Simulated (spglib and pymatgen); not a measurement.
Total pair distribution g(r) of the ideal crystal, all pairs weighted alike, broadened by a Gaussian of σ = 0.08 Å:

```json
[
 {"r (Å)": "2.3", "g(r)": "0.00"},
 {"r (Å)": "2.4", "g(r)": "0.12"},
 {"r (Å)": "2.5", "g(r)": "1.55"},
 {"r (Å)": "2.6", "g(r)": "4.58"},
 {"r (Å)": "2.7", "g(r)": "3.13"},
 {"r (Å)": "2.8", "g(r)": "0.62"},
 {"r (Å)": "2.9", "g(r)": "1.22"},
 {"r (Å)": "3.0", "g(r)": "2.92"},
 {"r (Å)": "3.1", "g(r)": "2.00"},
 {"r (Å)": "3.2", "g(r)": "0.94"},
 {"r (Å)": "3.3", "g(r)": "1.63"},
 {"r (Å)": "3.4", "g(r)": "1.66"},
 {"r (Å)": "3.5", "g(r)": "0.53"},
 {"r (Å)": "3.6", "g(r)": "0.20"},
 {"r (Å)": "3.7", "g(r)": "0.09"},
 {"r (Å)": "3.8", "g(r)": "0.01"},
 {"r (Å)": "3.9", "g(r)": "0.00"},
 {"r (Å)": "4.0", "g(r)": "0.00"},
 {"r (Å)": "4.1", "g(r)": "0.01"},
 {"r (Å)": "4.2", "g(r)": "0.12"},
 {"r (Å)": "4.3", "g(r)": "0.33"},
 {"r (Å)": "4.4", "g(r)": "0.81"},
 {"r (Å)": "4.5", "g(r)": "2.49"},
 {"r (Å)": "4.6", "g(r)": "2.52"},
 {"r (Å)": "4.7", "g(r)": "1.67"},
 {"r (Å)": "4.8", "g(r)": "1.00"},
 {"r (Å)": "4.9", "g(r)": "0.98"},
 {"r (Å)": "5.0", "g(r)": "1.61"},
 {"r (Å)": "5.1", "g(r)": "1.28"},
 {"r (Å)": "5.2", "g(r)": "1.88"},
 {"r (Å)": "5.3", "g(r)": "1.80"},
 {"r (Å)": "5.4", "g(r)": "0.58"},
 {"r (Å)": "5.5", "g(r)": "0.06"},
 {"r (Å)": "5.6", "g(r)": "0.01"},
 {"r (Å)": "5.7", "g(r)": "0.20"},
 {"r (Å)": "5.8", "g(r)": "1.19"},
 {"r (Å)": "5.9", "g(r)": "1.84"},
 {"r (Å)": "6.0", "g(r)": "1.11"}
]
```

**Question.** Pick the candidate that matches the pair distribution.
(A) YRh3, P6₃/mmc (No. 194), a = b = 5.2294 Å, c = 17.3811 Å, α = β = 90.00°, γ = 120.00°
(B) YSi2, P6/mmm (No. 191), a = b = 4.0755 Å, c = 3.9901 Å, α = β = 90.00°, γ = 120.00°
(C) Si5Rh4, P2₁/m (No. 11), a = 5.9420 Å, b = 3.5298 Å, c = 12.3426 Å, α = γ = 90.00°, β = 100.12°
(D) Y2Te3, Fddd, origin choice 1 (No. 70), a = 8.7577 Å, b = 12.3468 Å, c = 26.2002 Å, α = β = γ = 90.00°

**Answer.** A, YRh3, P6₃/mmc (No. 194), a = b = 5.2294 Å, c = 17.3811 Å, α = β = 90.00°, γ = 120.00°

Other candidates: Si5Rh4, DFT-relaxed, Materials Project mp-568792; YSi2, DFT-relaxed, Materials Project mp-2568; Y2Te3, DFT-relaxed, Materials Project mp-1189791.

Structure: Materials Project mp-1191413, relaxed with DFT. Worked out with spglib and pymatgen to 0.01 Å.
